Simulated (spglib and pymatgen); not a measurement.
# Ti2Ga3: a form to analyse

Space group P4/m (No. 83); a = 6.2428 Å, b = 6.2428 Å, c = 3.9764 Å, α = 90.00°, β = 90.00°, γ = 90.00°

```csv
atom,site,symmetry,x,y,z
Ti,4k,m..,0.3035,0.1272,0.5000
Ga,4j,m..,0.1823,0.3958,0.0000
Ga,1d,4/m..,0.5000,0.5000,0.5000
Ga,1a,4/m..,0.0000,0.0000,0.0000
```

Q: Compute the powder pattern for Co Kα radiation (λ = 1.79026 Å).

A: Simulated powder pattern, Co Kα, λ = 1.79026 Å (kinematic, ideal powder, no thermal factors, no anomalous dispersion; the 30 strongest lines at most, above 1 %, up to 2θ = 90°):

```tsv
2θ (°)	I/Imax (%)	hkl
26.02	2.9	(001)
30.96	2.4	(101)
35.27	1.5	(111)
37.40	2.7	(120)+(210)
46.13	100	(121)+(211)
47.85	1.2	(220)
53.52	17	(002)
53.93	31	(310)+(130)
60.83	1.6	(311)+(131)
67.11	1.2	(122)+(212)
78.48	1.4	(411)+(141)
79.43	20	(312)+(132)
79.77	8.8	(240)+(420)
85.63	1.2	(241)+(421)
```

Coordinates from mp-30673 of the Materials Project (computed, not measured). Worked out with spglib and pymatgen to 0.01 Å.
